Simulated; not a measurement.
This triplet is an excited state, 0.26 eV above the relaxed singlet at the level frozen-core CCSD(T)/aug-cc-pVTZ // PBE-D3(BJ)/def2-SVPD.

Species: CH4B, SMILES `[BH-]C` (excited triplet) (charge -1, multiplicity 3), formula CH₄B.

Problem. How many basis functions does frozen-core CCSD(T)/aug-cc-pVTZ // PBE-D3(BJ)/def2-SVPD use, how many core orbitals are frozen, and how many electrons are correlated?

Solution. 184 basis functions and 2 frozen orbitals, which leaves 12 correlated electrons. Core time is of the order of minutes.
